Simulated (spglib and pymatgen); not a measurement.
# TlBr₂ structure problem

The cell below is in an arbitrary setting: basis, origin, orientation and order of atoms are not standard.

```
TlBr2
1.0
    0.00000    10.41234     0.00000
    0.00000    10.41234    10.60331
    8.08444     0.00000     0.00000
Br Tl
16 8
Cartesian
  2.92915   6.80290   6.29444
  1.77955  15.68286  10.15871
  7.05578  12.00907   7.80054
  0.12094  10.47669   3.93627
  6.97137   6.80290   2.49888
  6.97137   2.56050   0.99279
  3.01356   7.76667   2.49888
  4.16316  10.47669   4.85706
  2.92915  12.97284   7.80054
  3.01356   1.59673   0.99279
  0.12094  19.71139  10.15871
  1.77955   4.09288   3.93627
  4.16316   9.29905   9.23792
  5.82177  14.50522   4.85706
  5.82177  15.68286   9.23792
  7.05578   7.76667   6.29444
  4.99247  17.69713   7.81888
  4.41273   4.68170   1.74583
  5.57220   9.88787   1.74583
  4.99247  12.49096   6.27610
  0.37051  15.09404   7.04749
  1.52998   9.88787   7.04749
  0.95025   7.28479   0.97444
  0.95025  12.49096   2.51723
```

### Question
Find the space group, the conventional cell and the occupied Wyckoff positions.

### Answer
Orthorhombic, point group mmm, Pearson symbol oP24; the primitive cell holds 24 atoms. Sites, in one of the equivalent choices of origin:

Space group Pnna (No. 52); a = 8.0844 Å, b = 10.4123 Å, c = 10.6033 Å, α = 90.00°, β = 90.00°, γ = 90.00°

```
atom  site  symmetry       x       y       z
----  ----  --------  ------  ------  ------
Tl      4d       2..  0.6783  0.2500  0.2500
Tl      4c       ..2  0.2500  0.0000  0.1772
Br      8e         1  0.3526  0.1935  0.0434
Br      8e         1  0.4948  0.0463  0.6790
```

Coordinates from mp-27398 of the Materials Project (computed, not measured). By spglib and pymatgen, symprec 0.01 Å.
